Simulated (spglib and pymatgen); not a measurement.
A powder of NdTiGe is tetragonal.

Simulated powder pattern, Cu Kα1, λ = 1.54056 Å (kinematic, ideal powder, no thermal factors, no anomalous dispersion; the 18 strongest lines at most, above 1 %, up to 2θ = 90°):

| 2θ (°) | I/Imax (%) |
|---|---|
| 22.09 | 11 |
| 24.29 | 13 |
| 30.72 | 60 |
| 31.08 | 100 |
| 32.72 | 50 |
| 33.41 | 19 |
| 38.16 | 63 |
| 40.13 | 23 |
| 44.00 | 54 |
| 50.50 | 18 |
| 54.84 | 40 |
| 56.35 | 16 |
| 61.05 | 13 |
| 61.90 | 21 |
| 63.97 | 17 |
| 69.17 | 13 |
| 77.00 | 15 |
| 79.03 | 21 |

Question: Assign Miller indices and find the cell.

Answer: Centring P, a = 4.1128 Å, b = 4.1128 Å, c = 8.0403 Å, α = 90.00°, β = 90.00°, γ = 90.00°. Lines: 22.09° (002), 24.29° (101), 30.72° (110), 31.08° (102), 32.72° (111), 33.41° (003), 38.16° (112), 40.13° (103), 44.00° (200), 50.50° (104), 54.84° (212), 56.35° (203), 61.05° (213), 61.90° (105), 63.97° (220), 69.17° (214), 77.00° (312), 79.03° (215). The structure behind the pattern has space group P4/nmm, origin choice 1 (No. 129); the lines alone need not fix it.

The structure is the DFT-relaxed one (GGA, GGA+U or r2SCAN) of Materials Project entry mp-22331. By spglib and pymatgen, symprec 0.01 Å.
